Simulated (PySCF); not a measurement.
Gas-phase reaction: 2 SiH2Br2 + SiO(OH)2 + 2 H2 ⇌ 4 HBr + (H2SiO)3

Method: PySCF energies plus ideal-gas RRHO corrections (1 bar). † marks an energy on the PBE0/def2-TZVP geometry and frequencies; other levels use their own. MP2 freezes the core. 6-31G* has spherical d functions here. All species are closed-shell singlets. Br: all electrons, no relativistic terms. SiO(OH)2, (H2SiO)3: computed as isolated molecules; such fragments, hydroxides, amides, oligomers or adducts are transient or little studied in the gas. MP2 isn't extrapolated to the basis-set limit; its ΔH°(298 K) is -167.2 kJ in def2-SVP and -137.6 kJ in def2-TZVPP. The harmonic model lacks anharmonicity and excited electronic states, which grow with temperature; levels with a mode under 35 cm⁻¹ are left out. Internal rotation in SiO(OH)2 is treated as a harmonic vibration of one conformer, which makes the entropy rough. Soft modes under 120 cm⁻¹ make the harmonic entropy rough for SiH2Br2, (H2SiO)3.

ΔH° and ΔS° at 298 K: HF/6-31G* -216 kJ, -28 J/K; M06-2X/def2-TZVP† -153 kJ, -28 J/K; MP2/def2-TZVPP† -138 kJ, -28 J/K; PBE0/def2-SVP† -157 kJ, -28 J/K; r2SCAN/def2-TZVP† -130 kJ, -28 J/K.

Task: With the heat capacities included, give log10 K (1 bar) at 500, 600, 800, 1200, 2500 K from HF/6-31G*, M06-2X/def2-TZVP†, MP2/def2-TZVPP†, PBE0/def2-SVP†, r2SCAN/def2-TZVP†.

Result: 
```tsv
T (K)	HF/6-31G*	M06-2X/def2-TZVP†	MP2/def2-TZVPP†	PBE0/def2-SVP†	r2SCAN/def2-TZVP†
500	21.0	14.4	12.8	14.9	12.0
600	17.2	11.7	10.3	12.0	9.7
800	12.3	8.2	7.2	8.5	6.7
1200	7.4	4.7	4.0	4.9	3.7
2500	2.5	1.2	0.9	1.3	0.8
```
